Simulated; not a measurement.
Band structure of LaSiNi₄ (P1, 6 atoms in the cell).

```
LaSiNi4
1.0
    2.60688    -4.11702     0.00000
    2.60688     4.11702     0.00000
    0.00000     0.00000     3.94953
La Si Ni
1 1 4
Cartesian
  0.04677   0.02455   0.03574
  2.61899   0.10694   1.94966
  2.60113   1.27212  -0.00411
  2.59125  -1.30329  -0.05504
  1.31208  -2.07198   1.91082
  1.25730   1.97165   2.08724
```

Method of the run: LDA (PW92), PAW files made with PBE (plane waves).

Settings: basis.ecutwfc = 420 eV; kpoints.mp_grid.grid = 4 4 5; hamiltonian.xc = lda; hamiltonian.pseudopotentials = {kind: paw} (an earlier, softer set of the program's PAW files); scf.occupations.method = fermi_dirac; scf.occupations.width = 0.1 eV; kpoints.band_path.npoints = 8.

The starting cell comes from a database of computed structures (which also holds hypothetical and non-ambient phases and stackings), without a prior relaxation at this level. Its atoms were displaced at random from the sites of space group no. 65. Spin polarisation is off.

Levels in eV from the Fermi level, bands 41 to 48:
```tsv
point	41	42	43	44	45	46	47	48
Γ	-0.44	-0.30	-0.27	-0.17	-0.09	0.60	1.40	2.08
X	-0.89	-0.80	-0.70	0.76	1.49	1.64	1.85	2.07
S	-0.95	-0.86	-0.63	-0.26	1.08	1.88	2.25	2.76
R	-1.03	-0.97	-0.68	-0.58	0.68	0.93	1.84	2.81
A	-0.86	-0.78	-0.41	-0.07	0.24	0.76	2.17	2.53
Z	-0.99	-0.79	-0.69	-0.41	-0.27	-0.08	0.62	2.52
Y	-0.99	-0.76	-0.23	0.48	0.89	1.83	2.18	2.32
X1	-0.89	-0.80	-0.70	0.76	1.49	1.64	1.85	2.07
A1	-0.86	-0.78	-0.41	-0.07	0.24	0.76	2.17	2.53
T	-0.71	-0.65	-0.35	-0.31	0.89	1.58	1.79	2.81
```

Bands cross the Fermi level along this path, so the cell is metallic at this level.

Keys are those of the program.
